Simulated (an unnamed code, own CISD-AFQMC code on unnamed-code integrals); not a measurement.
Constitutional and geometric isomers with formula H2OSi. Gas-phase values, no solvent. One relaxed conformer stands for each flexible species; it need not be the lowest. Strings in code marks are SMILES.

Quantity: electronic energy of isomers of H2OSi relative to `O=[SiH2]`, in kJ/mol. The restricted reference of `O[SiH]` is unstable towards unrestricted orbitals. AFQMC values (own CISD-AFQMC code on the unnamed code integrals) carry a statistical error of up to ±1.33 kJ/mol (one standard error) and the bias of the phaseless constraint.

Case: `O[SiH]` (H–O–Si–H torsion 0°). Geometry of `O[SiH]` (neutral, multiplicity 1, Å):

```xyz
4

O     -0.9013     0.3491    -0.0095
Si     0.6814     0.8246    -0.0070
H     -1.1026    -0.5895     0.0019
H      1.3226    -0.5842     0.0146
```

**Question.** Give the electronic energy of isomers of H2OSi relative to `O=[SiH2]` at the level composite: frozen-core CCSD(T) with HF/cc-pVQZ and the correlation energy extrapolated as X^-3 from cc-pVTZ and cc-pVQZ, plus phaseless AFQMC minus CCSD(T) in cc-pVTZ // PBE0-D3(BJ)/def2-TZVP (unnamed code).

**Answer.** -4.24 kJ/mol.
